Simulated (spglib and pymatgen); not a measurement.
**SmTl(WO4)2 structure problem**

This cell was written in a non-standard basis with a shifted origin.

```xyz
24
Lattice="-10.4061 -5.4316 5.7418 15.9393 0.0000 -5.7418 0.6604 -5.4316 5.7418" Properties=species:S:1:pos:R:3 pbc="T T T"
O     -4.5215    -5.3930     4.2838
O     -1.6371    -7.5300     5.8764
O     15.8042    -1.8851    -3.6583
O     -4.3489    -7.0351     6.3939
O     -6.9579    -7.3167     7.1547
O      7.7572    -8.0243     3.9231
O      4.1860    -4.6854     2.4442
O     10.1936    -4.6854     1.0522
O      2.7892    -7.0351     2.8444
O      1.7496    -8.0243     5.3152
O     10.4834    -2.0984    -2.3799
O     13.5803    -5.1797     0.4910
O     -1.9125    -5.6746     3.5230
O     -8.1047    -5.3930     4.9545
O      0.7993    -5.1797     3.0054
O      0.3528    -5.6746     5.7153
Sm     1.6566    -3.3609     1.7482
Sm     9.6262    -3.9171    -1.1227
Tl     7.1898    -4.0458     1.7482
Tl     4.7534    -8.6640     4.6191
W     10.4131    -6.3034     1.9390
W      1.5301    -6.4063     4.4284
W      3.9665    -6.3034     1.5575
W     -3.0898    -6.4063     4.8099
```

### Question
Reduce this cell to its standard setting and name the space group.

### Answer
Monoclinic, point group 2/m, Pearson symbol mS48; the primitive cell holds 24 atoms. Sites, in one of the equivalent choices of origin:

Space group C2/c (No. 15); a = 11.066 Å, b = 10.863 Å, c = 7.531 Å, α = γ = 90.00°, β = 130.32°

```tsv
atom	site	symmetry	x	y	z
Sm	4e	2	0.0000	0.2244	0.7500
Tl	4e	2	0.0000	0.2126	0.2500
W	8f	1	0.3059	0.0047	0.2832
O	8f	1	0.2181	0.1537	0.1288
O	8f	1	0.1362	0.0885	0.6916
O	8f	1	0.4810	0.1082	0.0310
O	8f	1	0.3136	0.0626	0.5591
```

The structure is the DFT-relaxed one (GGA, GGA+U or r2SCAN) of Materials Project entry mp-18041. (spglib and pymatgen; tolerance 0.01 Å.)
